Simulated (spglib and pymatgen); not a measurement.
Simulated powder pattern, Co Kα, λ = 1.79026 Å (kinematic, ideal powder, no thermal factors, no anomalous dispersion; the 14 strongest lines at most, above 1 %, up to 2θ = 90°):

```csv
2θ (°),I/Imax (%)
15.09,100
33.79,27
35.65,86
36.37,14
39.69,71
40.35,21
41.89,18
45.43,15
46.19,30
47.81,13
50.83,32
56.74,24
57.54,13
58.82,14
```

Question: Pick the candidate that matches the pattern.
A. TaTe4Ru, Pmn2₁ (No. 31), a = 3.7676 Å, b = 12.6466 Å, c = 13.6360 Å, α = β = γ = 90.00°
B. TaTe4Ir, Pmn2₁ (No. 31), a = 3.8081 Å, b = 12.6049 Å, c = 14.0999 Å, α = β = γ = 90.00°
C. TaTe4Rh, Pmn2₁ (No. 31), a = 3.7824 Å, b = 12.7907 Å, c = 13.5698 Å, α = β = γ = 90.00°
D. Ta(NiTe)2, Pnma (No. 62), a = 6.4713 Å, b = 3.5765 Å, c = 18.0238 Å, α = β = γ = 90.00°

Answer: A, TaTe4Ru, Pmn2₁ (No. 31), a = 3.7676 Å, b = 12.6466 Å, c = 13.6360 Å, α = β = γ = 90.00°

Other candidates: Ta(NiTe)2, DFT-relaxed, Materials Project mp-28667; TaTe4Rh, DFT-relaxed, Materials Project mp-1190788; TaTe4Ir, DFT-relaxed, Materials Project mp-17287.

Structure: Materials Project mp-1191708, relaxed with DFT. Worked out with spglib and pymatgen to 0.01 Å.
